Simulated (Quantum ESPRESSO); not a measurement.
# NaFeO3: the choice of form of the Hubbard term

How much do the magnetic results of NaFeO3 hang on the form of the Hubbard term?

Main program and level: Quantum ESPRESSO 7.5; PBE with U = 4.5 eV on Fe d (atomic projectors); plane waves with GBRV 1.5 PBE potentials, no spin-orbit coupling (settings of the first rung).

## 1. The structure

It takes space group Pm-3m (No. 221, cubic). The conventional cell has a = 3.830 Å, b = 3.830 Å, c = 3.830 Å, α = 90.00°, β = 90.00°, γ = 90.00°. Nearest to Na lie 12 O at 2.71 Å. Nearest to Fe lie 6 O at 1.92 Å. Nearest to O lie 2 Fe at 1.92 Å and 4 Na at 2.71 Å. Farther neighbours and most contacts between anions are not listed.

The cell comes from Materials Project 2023-11-01, a database of computed structures, and need not be the stable phase.

## 2. Rung 1, start ferro +

File pw.in:

```
&CONTROL
  calculation = 'scf'
  prefix = 'pwscf'
  outdir = './tmp'
  pseudo_dir = './pseudo'
  disk_io = 'nowf'
/
&SYSTEM
  ibrav = 0
  celldm(1) = 8
  nat = 5
  ntyp = 3
  ecutwfc = 40
  ecutrho = 280
  nbnd = 33
  occupations = 'smearing'
  smearing = 'fd'
  degauss = 0.00734986
  nspin = 2
  starting_magnetization(1) = 0
  starting_magnetization(2) = 0.25
  starting_magnetization(3) = 0
/
&ELECTRONS
  conv_thr = 1d-08
  electron_maxstep = 150
  mixing_beta = 0.3
/
ATOMIC_SPECIES
Na     22.9898 na_pbe_v1.5.uspp.F.UPF
Fe     55.8450 fe_pbe_v1.5.uspp.F.UPF
O      15.9990 o_pbe_v1.2.uspp.F.UPF
CELL_PARAMETERS alat
   0.9048200019478    0.0000000000000    0.0000000000000
   0.0000000000000    0.9048200019478    0.0000000000000
   0.0000000000000    0.0000000000000    0.9048200019478
ATOMIC_POSITIONS crystal
Na      0.0000000000    0.0000000000    0.0000000000
Fe      0.5000000000    0.5000000000    0.5000000000
O       0.5000000000    0.5000000000    0.0000000000
O       0.5000000000    0.0000000000    0.5000000000
O       0.0000000000    0.5000000000    0.5000000000
K_POINTS automatic
6 6 6 0 0 0
HUBBARD {atomic}
U Fe-3d 4.5000
```

Command:

```bash
OMP_NUM_THREADS=1 mpirun -n 2 pw.x -nk 2 -in pw.in > pw.out
```

Planned after this: rung 2, start ferro +; rung 3, start ferro +; rung 4, start ferro +; rung 5, start ferro +; what a mistake does; side by side.

What does the calculation give for the range of the largest moment, first start?

At one U the projectors alone (rungs 1, 2 and 3) move the moment of the first start from 3.347 to 3.420 μB. The last rungs raise U by J and add J in two forms, which give 3.57 and 3.33 μB. Energies are free energies at an electronic temperature of 1160 K, which lowers moments and differences where the moments are itinerant. The smearing term is large for its width, so states at the Fermi level are partly filled: at this level the cell is a metal or has a gap of a few widths at most.

- range of the largest moment, first start: 3.33 to 3.57 μB

Wall times in the study that this comes from, which may hold more runs than are used here (Quantum ESPRESSO's pw.x, SCF, PBE+U, spin-polarised, NaFeO3, 5 atoms, k-mesh 6×6×6, cutoff 544.2 eV): 5 runs, 29 to 35 s each, on 2 MPI ranks of Arm Neoverse V1, shared host.

[Logs and program files are shortened in this print: banners, set-up blocks, solver, clock and traceback lines can be left out without a mark of their own.]

[Logs are printed without paths, hosts, clocks, repeated set-up lines and the standing remarks that a program may print on its own settings, such as how far it seeks lower states.]

[Hosts, paths, dates, database ids (printed as entryN), source tags and the programs' standing remarks are cut or masked in the printed files.]

[Where a cell is said to come from a database of computed structures, the database is the Materials Project.]
